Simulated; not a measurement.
A thermal frame of Li2O (antifluorite type), a model cell with F and charge-balancing vacancies on random sites, cell Li62O30F2, with the crystal as the starting point [in the run: it stayed crystalline; mean temperature 711 K (target 700 K); density 1.83 g/cm³, volume +9 % from the start crystal's], from MD with PBE at 700 K. All values below come from PBE (plane waves, PAW).

| Property | Result |
|---|---|
| plane-wave cutoff | 420 eV |
| k-points | Γ only |
| Fermi-Dirac width | 0.060 eV |
| spin | not polarised; no spin-orbit coupling |

A check of the k-sampling: on the last frame of the same run a denser mesh moved the PBE forces by 0.003 eV/Å rms, the static pressure by -0.02 GPa and the free energy by -2 meV/atom.

```
CELL_PARAMETERS angstrom
      9.51969     0.00000     0.00000
      0.00000     9.51969     0.00000
      0.00000     0.00000     9.51969
ATOMIC_POSITIONS crystal
  Li 0.10028 0.32396 0.37323
  Li 0.11168 0.08238 0.35625
  Li 0.12841 0.06360 0.12992
  Li 0.12538 0.31961 0.14375
  Li 0.35761 0.31894 0.16087
  Li 0.36091 0.07083 0.11852
  Li 0.36715 0.06232 0.39969
  Li 0.33763 0.28337 0.40601
  O  0.98222 0.90938 0.04078
  O  0.98841 0.18203 0.26691
  O  0.23869 0.94964 0.28404
  O  0.25035 0.20423 0.04798
  Li 0.11682 0.31150 0.89847
  Li 0.87720 0.04290 0.93983
  Li 0.10977 0.07992 0.64719
  Li 0.09841 0.32926 0.62517
  Li 0.34052 0.26354 0.67181
  Li 0.58158 0.07030 0.65729
  Li 0.34637 0.07806 0.88786
  Li 0.36569 0.32549 0.89941
  O  0.99289 0.90719 0.53303
  F  0.97833 0.19737 0.73846
  F  0.22198 0.94321 0.79365
  O  0.21123 0.18369 0.49941
  Li 0.10224 0.82241 0.37700
  Li 0.10328 0.58598 0.41193
  Li 0.14629 0.54668 0.14651
  Li 0.07589 0.75328 0.11188
  Li 0.38242 0.81051 0.16791
  Li 0.39081 0.57552 0.12626
  Li 0.36078 0.55706 0.38463
  Li 0.35514 0.83706 0.40197
  O  0.98988 0.40108 0.01994
  O  0.97286 0.67914 0.27151
  O  0.23595 0.45241 0.27024
  O  0.23439 0.66729 0.03348
  Li 0.11022 0.81337 0.90776
  Li 0.08786 0.55678 0.94100
  Li 0.10031 0.56457 0.62829
  Li 0.09144 0.80527 0.64846
  Li 0.37999 0.80094 0.65103
  Li 0.32074 0.51355 0.63374
  Li 0.33013 0.54605 0.88394
  Li 0.37284 0.78088 0.92555
  O  0.98311 0.44256 0.52105
  O  0.99470 0.67100 0.78996
  O  0.21900 0.41657 0.77872
  O  0.23170 0.68623 0.50702
  Li 0.60155 0.30859 0.41955
  Li 0.62404 0.09405 0.39547
  Li 0.61954 0.07596 0.14225
  Li 0.58739 0.31408 0.15850
  Li 0.87514 0.29256 0.13349
  Li 0.86334 0.03433 0.17244
  Li 0.87782 0.83375 0.40042
  Li 0.85782 0.33375 0.36879
  O  0.48066 0.92552 0.02979
  O  0.48840 0.19092 0.26810
  O  0.74025 0.92845 0.28117
  O  0.71705 0.17628 0.00284
  Li 0.57884 0.30974 0.89731
  Li 0.64499 0.06078 0.88697
  Li 0.85966 0.02682 0.65911
  Li 0.60853 0.29410 0.66543
  Li 0.84689 0.32690 0.62403
  Li 0.88203 0.05718 0.43130
  Li 0.83840 0.29988 0.90633
  O  0.49553 0.91981 0.53684
  O  0.46641 0.19381 0.78594
  O  0.74887 0.91862 0.78534
  O  0.72037 0.18116 0.54722
  Li 0.61334 0.83242 0.39204
  Li 0.60421 0.56838 0.40818
  Li 0.62216 0.57270 0.14008
  Li 0.60972 0.81102 0.15187
  Li 0.86217 0.78618 0.13836
  Li 0.85297 0.53239 0.14213
  Li 0.84350 0.56504 0.38044
  O  0.47925 0.43557 0.00290
  O  0.49350 0.67383 0.27164
  O  0.73713 0.42978 0.24940
  O  0.73282 0.66134 0.01329
  Li 0.59608 0.80267 0.89735
  Li 0.59098 0.54830 0.89141
  Li 0.60044 0.56568 0.62794
  Li 0.64133 0.80833 0.67666
  Li 0.87668 0.79587 0.65800
  Li 0.84149 0.55316 0.64892
  Li 0.84719 0.54996 0.88420
  Li 0.84930 0.79247 0.90264
  O  0.47335 0.42273 0.52299
  O  0.49496 0.69387 0.78782
  O  0.73491 0.42208 0.77406
  O  0.72144 0.67558 0.53807
```

Q: Give the forces on atoms 11, 16, 17, 20, 27, 31, 53, 67, 74, 89 (eV/Å), the static pressure (no kinetic part), the Kohn-Sham gap at the supercell's Γ point.

A: 
| atom | Fx Fy Fz |
|---|---|
| O11 | 0.338 -0.338 -0.630 |
| Li16 | 0.404 -0.486 0.158 |
| Li17 | -0.224 0.093 -1.034 |
| Li20 | -0.841 -0.757 0.333 |
| Li27 | -0.516 -0.003 1.045 |
| Li31 | -0.154 0.131 0.093 |
| Li53 | -0.467 -0.295 0.297 |
| Li67 | -0.187 0.498 -0.656 |
| Li74 | -0.105 -0.757 0.363 |
| Li89 | -0.051 -0.176 0.225 |
- static pressure (no kinetic part): -1.66 GPa
- Kohn-Sham gap at the supercell's Γ point: 3.53 eV
